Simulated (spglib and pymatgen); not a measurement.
Space group I4/mmm (No. 139); a = 4.305 Å, b = 4.305 Å, c = 10.003 Å, α = 90.00°, β = 90.00°, γ = 90.00°

```tsv
atom	site	symmetry	x	y	z
La	2a	4/mmm	0.0000	0.0000	0.0000
Si	4e	4mm	0.0000	0.0000	0.3772
Pt	4d	-4m2	0.0000	0.5000	0.2500
```

### Question
List the spots of the zero-order Laue zone for the beam along [101].

### Answer
one of each Friedel pair, out to 0.93 1/Å (kinematic intensities, thin crystal, no double diffraction; above 0.5 % of the strongest):

```csv
hkl,g (1/Å),d (Å),I (%)
1 0 -1,0.253,3.955,4.1
020,0.465,2.153,100
2 0 -2,0.506,1.977,7.1
1 2 -1,0.529,1.891,1.4
1 -2 -1,0.529,1.891,1.4
2 2 -2,0.687,1.456,4.6
2 -2 -2,0.687,1.456,4.6
3 0 -3,0.759,1.318,4.9
3 2 -3,0.890,1.124,3.2
3 -2 -3,0.890,1.124,3.2
040,0.929,1.076,23
```

The structure is the DFT-relaxed one (GGA, GGA+U or r2SCAN) of Materials Project entry mp-4176. Worked out with spglib and pymatgen to 0.01 Å.
